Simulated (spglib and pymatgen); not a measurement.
Space group P-62m (No. 189); a = b = 7.245 Å, c = 3.872 Å, α = β = 90.00°, γ = 120.00°

```tsv
atom	site	symmetry	x	y	z
Y	3f	m2m	0.0000	0.5957	0.0000
Zn	3g	m2m	0.7500	0.7500	0.5000
Pd	1a	-62m	0.0000	0.0000	0.0000
Pd	2d	-6..	0.3333	0.6667	0.5000
```

Question: How many optical modes are there at Γ, of which symmetry, and which show in IR and Raman spectra?

Answer: Point group -6m2, 9 atoms in the primitive cell, 27 modes. Γ = 2A1' + 2A2' + 7E' + A1'' + 4A2'' + 2E''. Acoustic: E' + A2''. IR active: 6E' + 3A2''. Raman active: 2A1' + 6E' + 2E''. Silent: 2A2' + A1''. (Labels as in phonopy's character tables, standard setting.)

Question: State what symmetry allows for the dielectric, piezoelectric and elastic tensors.

Answer: 
* **Point group**: -6m2
* **Centre of inversion**: no
* **Chiral (Sohncke) group**: no
* **Spontaneous polarisation**: forbidden
* **Dielectric tensor**: 2 independent; non-zero ε11, ε22, ε33
* **Piezoelectric tensor**: 1 independent; non-zero d11, d12, d26
* **Elastic tensor**: 5 independent; non-zero C11, C12, C13, C22, C23, C33, C44, C55, C66

(Cartesian frame: a along x, b in the xy plane; Voigt indices.)

Structure: Materials Project mp-1078813, relaxed with DFT. Worked out with spglib and pymatgen to 0.01 Å.
